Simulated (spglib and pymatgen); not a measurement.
Space group Fddd, origin choice 1 (No. 70); a = 6.501 Å, b = 10.599 Å, c = 12.606 Å, α = β = γ = 90.00°

```
atom  site  symmetry       x       y       z
----  ----  --------  ------  ------  ------
Ba      8b       222  0.5000  0.5000  0.5000
Ge     16f       .2.  0.0000  0.1761  0.0000
Ru     16g       ..2  0.0000  0.0000  0.1240
```

### Question
Generate every atomic position in the conventional cell.

### Answer
40 atoms, in fractional coordinates:

| atom | x | y | z |
|---|---|---|---|
| Ba | 0.0000 | 0.0000 | 0.5000 |
| Ba | 0.0000 | 0.5000 | 0.0000 |
| Ba | 0.2500 | 0.2500 | 0.7500 |
| Ba | 0.2500 | 0.7500 | 0.2500 |
| Ba | 0.5000 | 0.0000 | 0.0000 |
| Ba | 0.5000 | 0.5000 | 0.5000 |
| Ba | 0.7500 | 0.2500 | 0.2500 |
| Ba | 0.7500 | 0.7500 | 0.7500 |
| Ge | 0.0000 | 0.1761 | 0.0000 |
| Ge | 0.0000 | 0.3239 | 0.5000 |
| Ge | 0.0000 | 0.6761 | 0.5000 |
| Ge | 0.0000 | 0.8239 | 0.0000 |
| Ge | 0.2500 | 0.0739 | 0.2500 |
| Ge | 0.2500 | 0.4261 | 0.2500 |
| Ge | 0.2500 | 0.5739 | 0.7500 |
| Ge | 0.2500 | 0.9261 | 0.7500 |
| Ge | 0.5000 | 0.1761 | 0.5000 |
| Ge | 0.5000 | 0.3239 | 0.0000 |
| Ge | 0.5000 | 0.6761 | 0.0000 |
| Ge | 0.5000 | 0.8239 | 0.5000 |
| Ge | 0.7500 | 0.0739 | 0.7500 |
| Ge | 0.7500 | 0.4261 | 0.7500 |
| Ge | 0.7500 | 0.5739 | 0.2500 |
| Ge | 0.7500 | 0.9261 | 0.2500 |
| Ru | 0.0000 | 0.0000 | 0.1240 |
| Ru | 0.0000 | 0.0000 | 0.8760 |
| Ru | 0.0000 | 0.5000 | 0.3760 |
| Ru | 0.0000 | 0.5000 | 0.6240 |
| Ru | 0.2500 | 0.2500 | 0.1260 |
| Ru | 0.2500 | 0.2500 | 0.3740 |
| Ru | 0.2500 | 0.7500 | 0.6260 |
| Ru | 0.2500 | 0.7500 | 0.8740 |
| Ru | 0.5000 | 0.0000 | 0.3760 |
| Ru | 0.5000 | 0.0000 | 0.6240 |
| Ru | 0.5000 | 0.5000 | 0.1240 |
| Ru | 0.5000 | 0.5000 | 0.8760 |
| Ru | 0.7500 | 0.2500 | 0.6260 |
| Ru | 0.7500 | 0.2500 | 0.8740 |
| Ru | 0.7500 | 0.7500 | 0.1260 |
| Ru | 0.7500 | 0.7500 | 0.3740 |

The structure is the DFT-relaxed one (GGA, GGA+U or r2SCAN) of Materials Project entry mp-30050. Worked out with spglib and pymatgen to 0.01 Å.
